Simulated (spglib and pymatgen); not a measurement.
**K₃GdF₆: a form to analyse**

Space group P2₁/c (No. 14); a = 6.321 Å, b = 6.611 Å, c = 10.834 Å, α = γ = 90.00°, β = 124.00°

```
atom  site  symmetry       x       y       z
----  ----  --------  ------  ------  ------
K       4e         1  0.2783  0.4429  0.2577
K       2d        -1  0.5000  0.0000  0.5000
Gd      2a        -1  0.0000  0.0000  0.0000
F       4e         1  0.1034  0.0674  0.2283
F       4e         1  0.2529  0.7288  0.0793
F       4e         1  0.3365  0.1791  0.0520
```

### Question
Compute the powder pattern for Cu Kα radiation (λ = 1.54184 Å).

### Answer
Simulated powder pattern, Cu Kα, λ = 1.54184 Å (kinematic, ideal powder, no thermal factors, no anomalous dispersion; the 30 strongest lines at most, above 1 %, up to 2θ = 90°):

| 2θ (°) | I/Imax (%) | hkl |
|---|---|---|
| 16.65 | 98 | (011) |
| 16.92 | 31 | (100) |
| 17.40 | 44 | (-1 0 2) |
| 19.43 | 75 | (-1 1 1) |
| 19.77 | 31 | (002) |
| 26.98 | 44 | (020) |
| 27.56 | 100 | (111) |
| 28.16 | 95 | (-1 1 3) |
| 28.25 | 37 | (-2 0 2) |
| 32.01 | 22 | (120) |
| 32.71 | 30 | (-2 1 1) |
| 32.84 | 10 | (013) |
| 33.50 | 19 | (-1 0 4) |
| 39.46 | 57 | (-2 2 2) |
| 40.16 | 28 | (004) |
| 42.91 | 13 | (122) |
| 43.50 | 16 | (-1 3 1) |
| 44.11 | 18 | (220) |
| 44.46 | 8.9 | (-2 1 5) |
| 45.38 | 12 | (-1 1 5) |
| 48.01 | 22 | (131) |
| 48.39 | 18 | (-1 3 3) |
| 49.05 | 27 | (024) |
| 49.09 | 9.3 | (202) |
| 49.21 | 31 | (-3 1 1) |
| 50.32 | 25 | (-3 1 5) |
| 50.56 | 14 | (-2 0 6) |
| 56.90 | 13 | (222) |
| 58.23 | 12 | (-2 2 6) |
| 65.17 | 8.9 | (115) |

Structure: Materials Project mp-13229, relaxed with DFT. Analysis: spglib and pymatgen, 0.01 Å.
